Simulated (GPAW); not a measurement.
Consider K2PdO4 (P1).

```xyz
14
Lattice="5.3360 0.0000 0.0000 0.3334 6.9167 0.0000 2.1076 0.1932 7.0203" Properties=species:S:1:pos:R:3 pbc="T T T"
Pd    3.1850    0.5308    1.7414
Pd    4.5109    4.1476    5.3157
K     2.8820    0.2401    6.4253
K     4.8058    3.4972    0.6211
K     1.9781    4.4417    2.9264
K     5.6217    1.0097    4.0860
O     1.7191    1.7384    1.7870
O     5.9691    5.3145    5.1652
O     4.9857    6.2187    1.7135
O     3.0546    2.8871    5.2676
O     3.2266    6.9923    3.5589
O     4.6481    3.5681    3.4850
O     5.6620    1.1650    6.9545
O     2.0146    4.3687    0.0949
```

Absorber: atom 5, with 4 O at 2.75 to 2.86 Å, 3 O at 2.91 to 3.01 Å and 1 O at 3.17 Å (8-fold, site symmetry 1). Method: GPAW, LDA, excited-electron core hole (neutral cell), 14-atom cell with 5.3 Å between holes, 4×3×3 k points, dipole transitions, Gaussian full width 0.9 eV up to 4 eV, rising linearly to 3.5 eV at 25 eV.

Where do the maxima of the K K edge fall?

Main maxima up to 30 eV above the zero (height): 0.1 eV (0.09), 3.2 eV (0.16), 8.0 eV (1.82) and 12.4 eV (2.04). A K edge sees empty p states on the absorber. The total-energy difference is 3608.83 eV. One term is added: -19.73 eV, since the hole is spin-paired here and a spin-polarised one costs that much less in the free atom (computed apart). The photon energy is then 3589.10 eV. The tabulated edge of the element is 3608.4 eV. The functional leaves an error in such absolute values: in the free atom LDA prices this hole 11.1 eV below PBE (computed apart), and PBE is itself good to a few eV.

The K K spectrum (energy from the lowest empty level; intensity scaled to a mean of 1 over the first 20 eV; polarised curves are means over the symmetry-equivalent atoms):

| E (eV) | isotropic | ε ∥ x | ε ∥ y | ε ∥ z |
| --- | --- | --- | --- | --- |
| -2.0 | 0.00 | 0.00 | 0.00 | 0.00 |
| -1.4 | 0.00 | 0.00 | 0.00 | 0.00 |
| -0.8 | 0.01 | 0.01 | 0.01 | 0.00 |
| -0.2 | 0.07 | 0.08 | 0.07 | 0.05 |
| 0.4 | 0.07 | 0.08 | 0.07 | 0.05 |
| 1.0 | 0.01 | 0.01 | 0.01 | 0.00 |
| 1.6 | 0.00 | 0.00 | 0.00 | 0.00 |
| 2.2 | 0.01 | 0.00 | 0.00 | 0.02 |
| 2.8 | 0.10 | 0.05 | 0.06 | 0.20 |
| 3.4 | 0.13 | 0.08 | 0.10 | 0.22 |
| 4.0 | 0.08 | 0.09 | 0.06 | 0.08 |
| 4.6 | 0.21 | 0.28 | 0.17 | 0.19 |
| 5.2 | 0.36 | 0.36 | 0.35 | 0.36 |
| 5.8 | 0.68 | 0.39 | 0.86 | 0.78 |
| 6.4 | 1.15 | 0.75 | 1.47 | 1.21 |
| 7.0 | 1.47 | 1.33 | 1.90 | 1.19 |
| 7.6 | 1.73 | 2.10 | 1.99 | 1.10 |
| 8.2 | 1.81 | 2.56 | 1.64 | 1.22 |
| 8.8 | 1.55 | 2.04 | 1.22 | 1.37 |
| 9.4 | 1.30 | 1.31 | 1.05 | 1.54 |
| 10.0 | 1.31 | 1.04 | 1.18 | 1.72 |
| 10.6 | 1.51 | 1.12 | 1.48 | 1.94 |
| 11.2 | 1.78 | 1.39 | 1.78 | 2.17 |
| 11.8 | 1.98 | 1.70 | 1.97 | 2.28 |
| 12.4 | 2.04 | 1.92 | 2.06 | 2.14 |
| 13.0 | 1.98 | 2.00 | 2.07 | 1.86 |
| 13.6 | 1.82 | 1.92 | 1.96 | 1.58 |
| 14.2 | 1.62 | 1.74 | 1.72 | 1.39 |
| 14.8 | 1.40 | 1.50 | 1.42 | 1.28 |
| 15.4 | 1.20 | 1.26 | 1.13 | 1.21 |
| 16.0 | 1.03 | 1.07 | 0.90 | 1.12 |
| 16.6 | 0.90 | 0.94 | 0.76 | 1.01 |
| 17.2 | 0.82 | 0.86 | 0.69 | 0.92 |
| 17.8 | 0.79 | 0.81 | 0.68 | 0.86 |
| 18.4 | 0.77 | 0.79 | 0.67 | 0.84 |
| 19.0 | 0.76 | 0.78 | 0.65 | 0.83 |
| 19.6 | 0.75 | 0.77 | 0.64 | 0.84 |
| 20.2 | 0.75 | 0.76 | 0.63 | 0.84 |
| 20.8 | 0.75 | 0.76 | 0.66 | 0.84 |
| 21.4 | 0.77 | 0.78 | 0.70 | 0.82 |
| 22.0 | 0.80 | 0.81 | 0.77 | 0.81 |
| 22.6 | 0.84 | 0.86 | 0.86 | 0.80 |
| 23.2 | 0.89 | 0.92 | 0.95 | 0.81 |
| 23.8 | 0.94 | 0.97 | 1.03 | 0.82 |
| 24.4 | 0.98 | 1.01 | 1.11 | 0.83 |
| 25.0 | 1.01 | 1.02 | 1.16 | 0.84 |
| 25.6 | 1.02 | 1.03 | 1.18 | 0.84 |
| 26.2 | 1.02 | 1.02 | 1.19 | 0.86 |
| 26.8 | 1.03 | 1.01 | 1.18 | 0.90 |
| 27.4 | 1.04 | 0.99 | 1.17 | 0.96 |
| 28.0 | 1.06 | 0.99 | 1.17 | 1.03 |
| 28.6 | 1.09 | 0.99 | 1.17 | 1.11 |
| 29.2 | 1.13 | 1.02 | 1.18 | 1.18 |
| 29.8 | 1.16 | 1.05 | 1.20 | 1.23 |
| 30.4 | 1.19 | 1.10 | 1.22 | 1.25 |
| 31.0 | 1.22 | 1.16 | 1.24 | 1.26 |
| 31.6 | 1.24 | 1.21 | 1.24 | 1.25 |

The unit cell's mesh shows no gap over 0.35 eV. That is right for a metallic compound; for a small-gap or correlated insulator it would be the fault of the functional or of the assumed magnetic order, and the hole would be screened too well. The crystal has 4 inequivalent K sites and not all are shown here, while a measurement adds them all. The holes are only 5.3 Å apart, so the shape is probably not converged with cell size; no larger cell was run here. The mesh is coarse (0.31 Å⁻¹ between points), so small maxima may be mesh ripples. The structure is a computed Materials Project entry and may be a hypothetical form.

Measured cost of this study's runs, whether or not they are used above (GPAW, LDA, K2PdO4, 14 atoms, cutoff 500 eV), all on 2 MPI ranks of Arm Neoverse N1, shared host:

| run | k-mesh | spectrum's k-mesh | empty bands | core hole | wall time |
| --- | --- | --- | --- | --- | --- |
| SCF | 3×2×2 | – | – | – | 3.4 min |
| core-level spectrum | 3×3×3 | 4×3×3 | 167 | XCH | 19 min |

[Banner, clock and machine lines of the logs are left out without a mark of their own.]

[Logs are printed without paths, hosts, clocks, repeated set-up lines and the standing remarks that a program may print on its own settings, such as how far it seeks lower states.]

[Hosts, paths, dates, database ids (printed as entryN), source tags and the programs' standing remarks are cut or masked in the printed files.]

[Lists of maxima count a maximum above −3 eV only where it reaches 4 % of the highest in the window and stands out from its surroundings by 2 % of it (1.5 % where it reaches 55 %); shoulders and weaker maxima are passed over, and of the rest the first, up to two pre-edge ones and the few strongest are named.]
